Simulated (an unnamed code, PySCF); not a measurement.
PySCF was given this input:
```python
from pyscf import gto, scf, dft

mol = gto.M(
    atom='''
Ge    1.232585    0.096376    0.187763
Ge   -1.174167   -0.066614   -0.130677
H     1.747380    0.692602   -1.162668
H     1.749299   -1.355672   -0.074980
H    -1.894117   -0.700568    1.033989
H    -1.845209    1.275528   -0.288679
H    -1.626730   -0.864300   -1.334420
''',
    basis='sto-3g',
    charge=0,
    spin=1,
    verbose=4,
)

mf = dft.UKS(mol)
mf.xc = 'pbe0'
mf.grids.atom_grid = (99, 590)
mf.grids.prune = None
mf.kernel()
```

Q: Give the equivalent unnamed-code input.

A: One answer among several that fit: 
Input for the unnamed code:
```yaml
crystal:
  periodic: [false, false, false]
  atoms:
    - {symbol: Ge, position_ang: [1.23258525, 0.09637649, 0.18776274]}
    - {symbol: Ge, position_ang: [-1.17416721, -0.06661367, -0.13067655]}
    - {symbol: H, position_ang: [1.74738047, 0.69260219, -1.16266780]}
    - {symbol: H, position_ang: [1.74929896, -1.35567231, -0.07498030]}
    - {symbol: H, position_ang: [-1.89411738, -0.70056848, 1.03398933]}
    - {symbol: H, position_ang: [-1.84520912, 1.27552802, -0.28867929]}
    - {symbol: H, position_ang: [-1.62673007, -0.86429961, -1.33441975]}
basis:
  gaussian:
    orbitals: STO-3G
hamiltonian:
  xc: pbe0
magnetization: {spin_polarized: true, initial_magnetization: 1}
accuracy: high
```

Both were run: PySCF gave -4108.635654 Eh and the unnamed code -4108.635655 Eh, 0.001 mEh apart.
